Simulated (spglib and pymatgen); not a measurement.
Space group Pm-3m (No. 221); a = b = c = 4.585 Å, α = β = γ = 90.00°

```csv
atom,site,symmetry,x,y,z
Tm,1a,m-3m,0.0000,0.0000,0.0000
In,3c,4/mm.m,0.0000,0.5000,0.5000
```

**Question.** Which lines does a powder of this crystal give with Cu Kα radiation (λ = 1.54184 Å)?

**Answer.** Simulated powder pattern, Cu Kα, λ = 1.54184 Å (kinematic, ideal powder, no thermal factors, no anomalous dispersion; the 30 strongest lines at most, above 1 %, up to 2θ = 90°):

```json
[
 {"2θ (°)": "19.36", "I/Imax (%)": "2.8", "hkl": "(100)"},
 {"2θ (°)": "27.51", "I/Imax (%)": "2.6", "hkl": "(110)"},
 {"2θ (°)": "33.86", "I/Imax (%)": "100", "hkl": "(111)"},
 {"2θ (°)": "39.30", "I/Imax (%)": "50", "hkl": "(200)"},
 {"2θ (°)": "44.17", "I/Imax (%)": "1.7", "hkl": "(210)"},
 {"2θ (°)": "48.64", "I/Imax (%)": "1.3", "hkl": "(211)"},
 {"2θ (°)": "56.79", "I/Imax (%)": "33", "hkl": "(220)"},
 {"2θ (°)": "67.78", "I/Imax (%)": "39", "hkl": "(311)"},
 {"2θ (°)": "71.24", "I/Imax (%)": "11", "hkl": "(222)"},
 {"2θ (°)": "84.52", "I/Imax (%)": "5.3", "hkl": "(400)"}
]
```

Coordinates from mp-21177 of the Materials Project (computed, not measured). Worked out with spglib and pymatgen to 0.01 Å.
